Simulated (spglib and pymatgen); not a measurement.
Space group I4/mcm (No. 140); a = b = 6.6783 Å, c = 5.2409 Å, α = β = γ = 90.00°

```csv
atom,site,symmetry,x,y,z
Hf,8h,m.2m,0.3465,0.1535,0.0000
Ga,4a,422,0.0000,0.0000,0.2500
```

Task: Compute the powder pattern for neutron radiation (λ = 1.5401 Å).

Result: Simulated powder pattern, neutron, λ = 1.5401 Å (kinematic, ideal powder, no thermal factors, coherent scattering alone; the 30 strongest lines at most, above 1 %, up to 2θ = 90°):

```tsv
2θ (°)	I/Imax (%)	hkl
18.77	3.0	(110)
26.67	1.0	(200)
34.18	6.0	(002)
34.53	100	(211)
38.07	13	(220)
39.28	42	(112)
42.77	60	(310)
43.87	37	(202)
52.08	5.0	(222)
52.33	4.3	(321)
54.93	1.5	(400)
58.58	3.7	(330)
59.68	19	(411)
61.42	38	(213)
62.08	17	(420)
66.31	43	(402)
69.60	53	(332)
71.99	14	(004)
72.02	4.3	(510)
72.81	2.2	(422)
73.02	1.3	(431)
74.59	2.6	(323)
79.30	39	(521)
80.83	13	(413)
81.43	12	(440)
82.19	13	(512)
84.47	7.6	(224)
84.50	7.2	(530)
87.52	43	(314)
87.55	19	(600)
```

Coordinates from mp-30572 of the Materials Project (computed, not measured). By spglib and pymatgen, symprec 0.01 Å.
